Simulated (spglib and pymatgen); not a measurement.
## Tb$_{2}$Si$_{3}$Rh: a form to analyse

Given:

```yaml
crystal:
  lattice:
    - [8.14319, 0.00000, 0.00000]
    - [-4.07159, 7.05221, 0.00000]
    - [0.00000, 0.00000, 7.97738]
  atoms:
    - { symbol: Tb, position: [0.00000, 0.00000, 0.25000] }
    - { symbol: Tb, position: [0.00000, 0.00000, 0.75000] }
    - { symbol: Tb, position: [0.01445, 0.50722, 0.75000] }
    - { symbol: Tb, position: [0.98555, 0.49278, 0.25000] }
    - { symbol: Tb, position: [0.50722, 0.01445, 0.25000] }
    - { symbol: Tb, position: [0.49278, 0.98555, 0.75000] }
    - { symbol: Tb, position: [0.49278, 0.50722, 0.75000] }
    - { symbol: Tb, position: [0.50722, 0.49278, 0.25000] }
    - { symbol: Si, position: [0.16698, 0.33397, 0.99971] }
    - { symbol: Si, position: [0.83302, 0.66603, 0.00029] }
    - { symbol: Si, position: [0.83302, 0.16698, 0.49971] }
    - { symbol: Si, position: [0.16698, 0.83302, 0.50029] }
    - { symbol: Si, position: [0.66603, 0.83302, 0.99971] }
    - { symbol: Si, position: [0.33397, 0.16698, 0.00029] }
    - { symbol: Si, position: [0.83302, 0.66603, 0.49971] }
    - { symbol: Si, position: [0.16698, 0.33397, 0.50029] }
    - { symbol: Si, position: [0.16698, 0.83302, 0.99971] }
    - { symbol: Si, position: [0.83302, 0.16698, 0.00029] }
    - { symbol: Si, position: [0.33397, 0.16698, 0.49971] }
    - { symbol: Si, position: [0.66603, 0.83302, 0.50029] }
    - { symbol: Rh, position: [0.33333, 0.66667, 0.02841] }
    - { symbol: Rh, position: [0.66667, 0.33333, 0.97159] }
    - { symbol: Rh, position: [0.66667, 0.33333, 0.52841] }
    - { symbol: Rh, position: [0.33333, 0.66667, 0.47159] }
```

**Question.** Reduce this cell to its standard setting and name the space group.

**Answer.** Hexagonal, point group 6/mmm, Pearson symbol hP24; the primitive cell holds 24 atoms. Sites, in one of the equivalent choices of origin:

Space group P6₃/mmc (No. 194); a = b = 8.143 Å, c = 7.977 Å, α = β = 90.00°, γ = 120.00°

| atom | site | symmetry | x | y | z |
|---|---|---|---|---|---|
| Tb | 2b | -6m2 | 0.0000 | 0.0000 | 0.2500 |
| Tb | 6h | mm2 | 0.5072 | 0.0144 | 0.2500 |
| Si | 12k | .m. | 0.3340 | 0.1670 | 0.0003 |
| Rh | 4f | 3m. | 0.3333 | 0.6667 | 0.0284 |

Coordinates from mp-17036 of the Materials Project (computed, not measured). (spglib and pymatgen; tolerance 0.01 Å.)
